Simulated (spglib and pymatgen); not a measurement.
Hf6Co23: cubic, a = 11.3954 Å, b = 11.3954 Å, c = 11.3954 Å, α = 90.00°, β = 90.00°, γ = 90.00°.

Compute d for (232) and (-1 1 2) and their interplanar angle.

d(232) = 2.764 Å, d(-1 1 2) = 4.652 Å, angle between normals 60.3°; both lie in the zone [4 -6 5].

Compute d for (133) and (3 -2 1) and their interplanar angle.

d(133) = 2.614 Å, d(3 -2 1) = 3.046 Å, angle between normals 90.0°; both lie in the zone [9 8 -11].

Compute d for (3 0 -1) and (-2 -1 3) and their interplanar angle.

d(3 0 -1) = 3.604 Å, d(-2 -1 3) = 3.046 Å, angle between normals 139.5°; both lie in the zone [-1 -7 -3].

The structure is the DFT-relaxed one (GGA, GGA+U or r2SCAN) of Materials Project entry mp-1192795. Worked out with spglib and pymatgen to 0.01 Å.
